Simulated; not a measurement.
ZrSe2 (1T monolayer), computed twice by G0W0.

The cell holds 3 atoms: 1 Zr and 2 Se. Cell: a = 3.764 Å, b = 3.764 Å, c = 29.600 Å, α = 90.0°, β = 90.0°, γ = 120.0°. Vacuum lies along c.

```
Zr Se
1.0
     3.76366    0.00000    0.00000
    -1.88183    3.25942    0.00000
     0.00000    0.00000   29.60000
Zr Se
1 2
Direct
  0.00000 0.00000 0.50000
  0.33333 0.66667 0.55365
  0.66667 0.33333 0.44635
```

The structure was relaxed with PBE-D3(BJ). The runs that relaxed it are not among those shown.

The first (start PBE, 6×6×1 mesh, 535 empty bands, screening to 75 eV, PAW set soft_1 files; 4 threads of Arm Neoverse V1, shared host) gave, on its mesh: starting gap 0.40 eV, G0W0 gap 1.20 eV, mean of 1 + 4πα/V (set by the cell height) 4.22, 4.2 min.

The second changes empty bands from 535 to 216 and screening cutoff (eV) from 75.0 to 41. What does it give?

It gave: starting gap 0.40 eV, G0W0 gap 1.11 eV, mean of 1 + 4πα/V (set by the cell height) 4.25, 48 s. The G0W0 gap moves by −0.09 eV, +0.00 eV from the start and −0.09 eV from the correction. Σc changes by +0.29 eV at the valence top and +0.20 eV at the conduction bottom, and Σx − Vxc between them by +0.0001 eV.

Limits: not at the basis limit; coarse mesh for a sheet; no spin-orbit coupling.

[Paths, hosts, dates, memory and timing lines, banners, echoed tables and standing remarks are left out of the program output.]

[Logs are printed without paths, hosts, clocks, repeated set-up lines and the standing remarks that a program may print on its own settings, such as how far it seeks lower states.]

[Runs of the session that timed out or met a known fault of the program may be left out.]

[Cells called generated may have been cut or substituted from an entry of the Crystallography Open Database or the Materials Project.]

[Hosts, paths, dates, database ids (printed as entryN), source tags and the programs' standing remarks are cut or masked in the printed files.]
